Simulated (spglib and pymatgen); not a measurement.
**CsPrCdTe₃ in Cmcm**

Space group Cmcm (No. 63); a = 4.662 Å, b = 17.400 Å, c = 12.201 Å, α = β = γ = 90.00°

```tsv
atom	site	symmetry	x	y	z
Cs	4c	m2m	0.0000	0.2498	0.7500
Pr	4a	2/m..	0.0000	0.0000	0.0000
Cd	4c	m2m	0.0000	0.4650	0.2500
Te	8f	m..	0.0000	0.3772	0.0544
Te	4c	m2m	0.0000	0.0664	0.2500
```

Question: Generate every atomic position in the conventional cell.

Answer: 24 atoms, in fractional coordinates:

| atom | x | y | z |
|---|---|---|---|
| Cs | 0.0000 | 0.2498 | 0.7500 |
| Cs | 0.0000 | 0.7502 | 0.2500 |
| Cs | 0.5000 | 0.2502 | 0.2500 |
| Cs | 0.5000 | 0.7498 | 0.7500 |
| Pr | 0.0000 | 0.0000 | 0.0000 |
| Pr | 0.0000 | 0.0000 | 0.5000 |
| Pr | 0.5000 | 0.5000 | 0.0000 |
| Pr | 0.5000 | 0.5000 | 0.5000 |
| Cd | 0.0000 | 0.4650 | 0.2500 |
| Cd | 0.0000 | 0.5350 | 0.7500 |
| Cd | 0.5000 | 0.0350 | 0.7500 |
| Cd | 0.5000 | 0.9650 | 0.2500 |
| Te | 0.0000 | 0.3772 | 0.0544 |
| Te | 0.0000 | 0.3772 | 0.4456 |
| Te | 0.0000 | 0.6228 | 0.5544 |
| Te | 0.0000 | 0.6228 | 0.9456 |
| Te | 0.5000 | 0.1228 | 0.5544 |
| Te | 0.5000 | 0.1228 | 0.9456 |
| Te | 0.5000 | 0.8772 | 0.0544 |
| Te | 0.5000 | 0.8772 | 0.4456 |
| Te | 0.0000 | 0.0664 | 0.2500 |
| Te | 0.0000 | 0.9336 | 0.7500 |
| Te | 0.5000 | 0.4336 | 0.7500 |
| Te | 0.5000 | 0.5664 | 0.2500 |

The structure is the DFT-relaxed one (GGA, GGA+U or r2SCAN) of Materials Project entry mp-12494. (spglib and pymatgen; tolerance 0.01 Å.)
